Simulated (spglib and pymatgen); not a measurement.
## Eu2TiO4 in I4/mmm

Space group I4/mmm (No. 139); a = b = 3.8889 Å, c = 12.3567 Å, α = β = γ = 90.00°

| atom | site | symmetry | x | y | z |
|---|---|---|---|---|---|
| Eu | 4e | 4mm | 0.0000 | 0.0000 | 0.3558 |
| Ti | 2a | 4/mmm | 0.0000 | 0.0000 | 0.0000 |
| O | 4e | 4mm | 0.0000 | 0.0000 | 0.1630 |
| O | 4c | mmm. | 0.0000 | 0.5000 | 0.0000 |

Task: List all atoms of the conventional cell.

Result: 14 atoms, in fractional coordinates:

| atom | x | y | z |
|---|---|---|---|
| Eu | 0.0000 | 0.0000 | 0.3558 |
| Eu | 0.0000 | 0.0000 | 0.6442 |
| Eu | 0.5000 | 0.5000 | 0.1442 |
| Eu | 0.5000 | 0.5000 | 0.8558 |
| Ti | 0.0000 | 0.0000 | 0.0000 |
| Ti | 0.5000 | 0.5000 | 0.5000 |
| O | 0.0000 | 0.0000 | 0.1630 |
| O | 0.0000 | 0.0000 | 0.8370 |
| O | 0.5000 | 0.5000 | 0.3370 |
| O | 0.5000 | 0.5000 | 0.6630 |
| O | 0.0000 | 0.5000 | 0.0000 |
| O | 0.0000 | 0.5000 | 0.5000 |
| O | 0.5000 | 0.0000 | 0.0000 |
| O | 0.5000 | 0.0000 | 0.5000 |

Structure: Materials Project mp-1025200, relaxed with DFT. By spglib and pymatgen, symprec 0.01 Å.
